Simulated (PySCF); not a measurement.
Gas-phase reaction: GaH₃ + H₂O ⇌ GaOH + 2 H₂

Energies from PySCF (xtb for GFN2), thermal terms from the rigid-rotor harmonic-oscillator model, ideal gas at 1 bar. † marks an energy on the PBE0/def2-TZVP geometry and frequencies; other levels use their own. 6-31G* has spherical d functions here. All species are closed-shell singlets. B3LYP is the form with VWN-RPA correlation. Ga: all electrons, no relativistic terms. GaH₃, GaOH: computed as isolated molecules; such fragments, hydroxides, amides, oligomers or adducts are transient or little studied in the gas. Warning, point group unlike the PBE0 one: GaOH (GFN2-xTB).

GFN2-xTB gives ΔH°(298 K) = -174 kJ.

Task: What do B3LYP/6-31G*, PBE0/def2-SVP†, HF/6-31G* give?

Result: B3LYP/6-31G*: -88 kJ; PBE0/def2-SVP†: -32 kJ; HF/6-31G*: -24 kJ. For scale, ΔH°(298 K) is -174 kJ at this level, -51 kJ at ωB97M-V/def2-TZVP†, and runs from -174 to -24 kJ over the 19 levels computed († marks an energy on the PBE0/def2-TZVP geometry).
